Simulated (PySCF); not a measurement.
Gas-phase reaction: ZnH₂ + C₂H₄O (ethylene oxide) ⇌ ZnCH₃ + CH₂OH

Method: PySCF energies plus ideal-gas RRHO corrections (1 bar). † marks an energy on the PBE0/def2-TZVP geometry and frequencies; other levels use their own. MP2 and CCSD(T) freeze the core. 6-31G* has spherical d functions here. Open shells (unrestricted): ZnCH₃ (multiplicity 2), CH₂OH (multiplicity 2); the rest are closed-shell singlets. B3LYP is the form with VWN-RPA correlation. Zn: all electrons, no relativistic terms. No R ln 2 is added for the mirror-image form of CH₂OH. ZnH₂, ZnCH₃: computed as isolated molecules; such fragments, hydroxides, amides, oligomers or adducts are transient or little studied in the gas. MP2 isn't extrapolated to the basis-set limit; its ΔH°(298 K) is 104.7 kJ in def2-SVP and 105.0 kJ in def2-TZVPP. CCSD(T) isn't extrapolated to the basis-set limit; its ΔH°(298 K) is 97.6 kJ in def2-SVP and 94.0 kJ in def2-TZVPP. The harmonic model lacks anharmonicity and excited electronic states, which grow with temperature; levels with a mode under 35 cm⁻¹ are left out. Internal rotation in CH₂OH is treated as a harmonic vibration of one conformer, which makes the entropy rough.

ΔH° and ΔS° at 298 K: B3LYP/6-31G* 85 kJ, 47 J/K; CCSD(T)/def2-SVP† 98 kJ, 52 J/K; HF/def2-TZVP† 12 kJ, 52 J/K; MP2/def2-TZVPP† 105 kJ, 52 J/K.

Q: With the heat capacities included, give log10 K (1 bar) at 500, 600, 1200, 1600, 2000 K from B3LYP/6-31G*, CCSD(T)/def2-SVP†, HF/def2-TZVP†, MP2/def2-TZVPP†.

A: 
```csv
T (K),B3LYP/6-31G*,CCSD(T)/def2-SVP†,HF/def2-TZVP†,MP2/def2-TZVPP†
500,-6.4,-7.4,1.6,-8.2
600,-4.9,-5.7,1.8,-6.3
1200,-1.2,-1.4,2.4,-1.7
1600,-0.3,-0.3,2.5,-0.6
2000,0.2,0.3,2.5,0.1
```
